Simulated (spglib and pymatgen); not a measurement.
# Ba₃ZnN₂O in P4/mmm

Space group P4/mmm (No. 123); a = b = 4.1498 Å, c = 9.2928 Å, α = β = γ = 90.00°

| atom | site | symmetry | x | y | z |
|---|---|---|---|---|---|
| Ba | 2g | 4mm | 0.0000 | 0.0000 | 0.2179 |
| Ba | 1d | 4/mmm | 0.5000 | 0.5000 | 0.5000 |
| Zn | 1c | 4/mmm | 0.5000 | 0.5000 | 0.0000 |
| N | 2h | 4mm | 0.5000 | 0.5000 | 0.1995 |
| O | 1b | 4/mmm | 0.0000 | 0.0000 | 0.5000 |

Describe the stacking of atomic layers parallel to (101) and the surface mesh of an ideal cut.

Surface mesh 4.150 Å × 10.177 Å, angle 90.0°, area 42.23 Å². The stacking repeats (up to a lateral shift) every 3.789 Å. Layers (atoms within 0.1 Å grouped), per mesh:

```tsv
layer	height (Å)	atoms	gap to next (Å)
1	0.00	Ba	0.31
2	0.31	N	0.76
3	1.07	O Zn	0.76
4	1.82	N	0.31
5	2.14	Ba	0.83
6	2.96	Ba	0.83
```

Coordinates from mp-545788 of the Materials Project (computed, not measured). (spglib and pymatgen; tolerance 0.01 Å.)
